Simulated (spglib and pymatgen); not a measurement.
## Nd2Sb structure problem

Nd₂Sb: tetragonal, a = 4.5647 Å, b = 4.5647 Å, c = 17.8525 Å, α = 90.00°, β = 90.00°, γ = 90.00°.

### Question
Compute d for (-2 3 -1) and (122) and their interplanar angle.

### Answer
d(-2 3 -1) = 1.263 Å, d(122) = 1.990 Å, angle between normals 62.2°; both lie in the zone [8 3 -7].

### Question
Give the spacings of the planes (023) and (-1 1 1) and the angle between them.

### Answer
d(023) = 2.131 Å, d(-1 1 1) = 3.176 Å, angle between normals 44.5°; both lie in the zone [-1 -3 2].

### Question
Compute d for (2 -1 0) and (3 -2 -1) and their interplanar angle.

### Answer
d(2 -1 0) = 2.041 Å, d(3 -2 -1) = 1.263 Å, angle between normals 8.2°; both lie in the zone [1 2 -1].

The structure is the DFT-relaxed one (GGA, GGA+U or r2SCAN) of Materials Project entry mp-12049. Worked out with spglib and pymatgen to 0.01 Å.
